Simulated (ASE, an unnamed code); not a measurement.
# Random rock-salt alloy of NbC and TiC (64 atoms): a single point, part 2 of 2

Wanted: forces, charges and levels of random rock-salt alloy of NbC and TiC (64 atoms).

unnamed code; Kohn-Sham DFT, r2SCAN, PAW (set soft_2), plane waves.

The cell: 16 Ti, 32 C and 16 Nb. The host structure and its lattice constant were typed by rule, without a check against the phase diagram.

So far: The starting structure; Plane-wave single point.

### Step 2. Plane-wave single point (continued)

Valence density in the ac plane at fractional y = 0.001, with atoms of Ti and C and Nb within 0.2 Å of it. It is the smooth field of the valence electrons, not physical close to the nuclei.

Values in units of 1e0 e/Å³, 13 rows by 16 columns, each cell a mean:
```
5.2 1.3 0.5 1.1 1.3 0.7 0.5 3.6 5.4 1.4 0.5 1.2 1.4 0.7 0.5 3.5
0.6 0.3 0.2 0.5 0.6 0.3 0.2 0.5 0.6 0.3 0.3 0.6 0.8 0.4 0.3 0.5
1.3 0.7 0.6 3.9 5.7 1.4 0.5 1.2 1.4 0.7 0.8 3.2 4.0 1.6 0.6 1.2
1.5 0.8 0.7 5.0 7.1 1.8 0.5 1.3 1.5 0.8 1.0 3.9 4.5 2.0 0.7 1.4
0.7 0.4 0.2 0.6 0.9 0.3 0.3 0.5 0.6 0.3 0.3 0.9 1.2 0.5 0.3 0.6
3.1 1.1 0.4 0.9 1.1 0.6 0.4 2.4 3.4 0.8 0.4 1.0 1.1 0.6 0.6 2.5
4.8 2.1 0.7 1.4 1.6 0.9 0.9 6.2 8.2 2.0 0.6 1.4 1.6 0.9 1.1 4.4
1.9 0.7 0.4 0.7 0.9 0.5 0.3 1.4 2.0 0.5 0.3 0.7 0.8 0.5 0.4 1.5
0.8 0.5 0.5 1.6 2.0 0.7 0.4 0.7 0.8 0.4 0.5 1.7 2.0 0.7 0.3 0.7
1.6 1.0 1.2 4.4 4.8 2.1 0.7 1.5 1.6 0.9 1.2 4.4 4.8 2.0 0.6 1.4
1.1 0.6 0.6 2.4 2.9 1.0 0.5 1.0 1.1 0.6 0.6 2.5 2.9 1.0 0.4 0.9
1.1 0.4 0.3 0.6 0.7 0.4 0.3 0.7 1.1 0.4 0.3 0.6 0.7 0.4 0.3 0.8
7.5 2.0 0.5 1.3 1.5 0.8 0.7 5.1 7.4 2.0 0.6 1.3 1.5 0.8 0.7 5.3
```
Columns run along a (8.8 Å), rows up along c (8.8 Å). Atoms in or near the plane, at fractional coordinates: Ti at (0.00, 0.00), C at (0.25, 0.00), Nb at (0.25, 0.25), C at (0.00, 0.25), Nb at (0.00, 0.50), C at (0.25, 0.50), Ti at (0.25, 0.75), C at (0.00, 0.75), Ti at (0.50, 0.00), C at (0.75, 0.00), Nb at (0.75, 0.25), C at (0.50, 0.25), Ti at (0.50, 0.50), C at (0.75, 0.50) and more.

Mean Löwdin charges: C -0.76, Nb +0.71, Ti +0.92 e. The charge on C changes by +0.034 e for each Nb neighbour that takes the place of another kind, on average.

### Step 3. Distances and neighbours

Bonds and neighbours are counted at the geometry of the runs.

Density 6.43 g/cm³, 10.64 Å³ an atom.

g(r), total and by pair (bins of 0.2 Å):

```
r (Å)  total    C-C  C-Nb  C-Ti  Nb-Nb  Nb-Ti  Ti-Ti
 2.10   2.63   0.00  5.40  5.15   0.00   0.00   0.00
 2.30   2.62   0.00  5.15  5.35   0.00   0.00   0.00
 2.50   0.00   0.00  0.00  0.00   0.00   0.00   0.00
 2.70   0.00   0.00  0.00  0.00   0.00   0.00   0.00
 2.90   0.00   0.00  0.00  0.00   0.00   0.00   0.00
 3.10   5.25  10.52  0.00  0.00   9.38  11.61   9.41
 3.30   0.00   0.00  0.00  0.00   0.00   0.00   0.00
 3.50   0.00   0.00  0.00  0.00   0.00   0.00   0.00
 3.70   0.84   0.00  1.75  1.64   0.00   0.00   0.00
 3.90   1.49   0.00  2.92  3.03   0.00   0.00   0.00
 4.10   0.00   0.00  0.00  0.00   0.00   0.00   0.00
 4.30   0.67   1.33  0.00  0.00   1.22   1.44   1.33
 4.50   0.64   1.29  0.00  0.00   1.19   1.41   1.08
 4.70   0.00   0.00  0.00  0.00   0.00   0.00   0.00
 4.90   4.18   0.00  8.32  8.41   0.00   0.00   0.00
 5.10   0.02   0.00  0.06  0.00   0.00   0.00   0.00
 5.30   2.35   4.63  0.00  0.00   5.35   4.26   5.20
 5.50   1.15   2.37  0.00  0.00   2.08   2.30   2.23
 5.70   0.00   0.00  0.00  0.00   0.00   0.00   0.00
 5.90   0.00   0.00  0.00  0.00   0.00   0.00   0.00
 6.10   0.29   0.65  0.00  0.00   0.44   0.53   0.50
 6.30   1.02   1.98  0.00  0.00   2.18   2.10   2.12
 6.50   1.51   0.00  3.02  3.02   0.00   0.00   0.00
 6.70   1.41   0.00  2.81  2.82   0.00   0.00   0.00
 6.90   1.99   3.90  0.00  0.00   3.63   4.51   3.63
 7.10   0.11   0.30  0.01  0.00   0.13   0.13   0.13
 7.30   1.91   0.00  3.80  3.82   0.00   0.00   0.00
 7.50   0.14   0.30  0.00  0.00   0.18   0.29   0.22
```

Bonds by pair of elements; cutoffs follow the first minimum of g(r), held within bounds set by covalent radii, and pairs that aren't listed don't count as bonded:

```
pair A-B  cutoff (Å)  bonds  mean length (Å)  spread (Å)  shortest (Å)  B about A  A about B
    C-Nb        2.81     96             2.20       0.027          2.12          3          6
    C-Ti        2.76     96             2.20       0.024          2.13          3          6
```

How many atoms have how many bonded neighbours:

```
element  mean   6
      C     6  32
     Nb     6  16
     Ti     6  16
```

Bond angles (no mean is given where the spread exceeds 20°):

```
  angle  count  mean (°)  spread (°)
Nb-C-Ti    264         -           -
 C-Nb-C    240         -           -
 C-Ti-C    240         -           -
Nb-C-Nb    108         -           -
Ti-C-Ti    108         -           -
```

With the cutoffs above, all C atoms have 6, all Nb atoms have 6 and all Ti atoms have 6 bonded neighbours.

Local excerpt of 10 atoms (numbers count through the whole input) about C42, picked at random; x, y, z are measured from there.

```
atom      x      y      z  distance (Å)  bonds  Löwdin charge (e)     Fx     Fy  Fz (eV/Å)
 C42   0.00   0.00   0.00          0.00      6              -0.71  -0.36   0.34      -0.04
Ti47   0.00   2.15   0.00          2.15      6               0.91  -0.05   0.38      -0.18
Nb63   0.01  -2.15   0.00          2.15      6               0.72  -0.67  -1.23       0.47
Nb45   0.02  -0.02   2.18          2.18      6               0.70  -0.32  -0.29       0.56
Ti41  -2.19  -0.01  -0.03          2.19      6               0.92  -0.03  -0.13       0.42
 Nb9   2.20  -0.02   0.00          2.20      6               0.71   0.29   0.40       0.35
Nb37  -0.02  -0.01  -2.21          2.21      6               0.67   0.21   0.14      -0.10
 C16   2.20   2.12   0.00          3.06      6              -0.73  -0.37   0.94       0.39
 C36  -0.02   2.16  -2.20          3.08      6              -0.76   0.07   0.87       0.36
 C52   0.01  -2.21  -2.18          3.10      6              -0.77  -0.54  -0.86      -0.69
```

The column of bonds counts only the pairs C-Nb within 2.81 Å, C-Ti within 2.76 Å; other neighbours, such as metal atoms beside each other in a compound, aren't counted, and periodic images can show an atom twice.

### Step 4. Results

```
free energy per atom       : -1893.6297 eV/atom
density                    : 6.429 g/cm³
pressure                   : 3.323 GPa
r.m.s. force component     : 0.3956 eV/Å
wall time of the 1 DFT run : 79 s
```

**Reading.** 15 levels are partly filled, by over 2 % (on the run's k-points): no clear gap opens at this level. With the cutoffs above, all C atoms have 6, all Nb atoms have 6 and all Ti atoms have 6 bonded neighbours.

**Limits.** The geometry was built by rule, was displaced at random and isn't relaxed at this level: its force components are 0.40 eV/Å r.m.s. The pressure of 3.3 GPa belongs to a cell and atoms that aren't relaxed at this level.

Wall times in the study that this comes from, which may hold more runs than are used here (TiNbC2, 64 atoms), on shared hosts:

| program | run | level | k-mesh | cutoff | hardware | wall time |
| --- | --- | --- | --- | --- | --- | --- |
| ASE | building the cell | – | – | – | 1 thread of Intel Xeon at 2.80GHz (Skylake/Cascade Lake) | 1.4 s |
| unnamed code | SCF and DOS | r2SCAN | 2×2×2 | 500 eV | 8 threads of Arm Neoverse V2 | 79 s |

[Logs are printed without paths, hosts, clocks, repeated set-up lines and the standing remarks that a program may print on its own settings, such as how far it seeks lower states.]

[Hosts, paths, dates, database ids (printed as entryN), source tags and the programs' standing remarks are cut or masked in the printed files.]
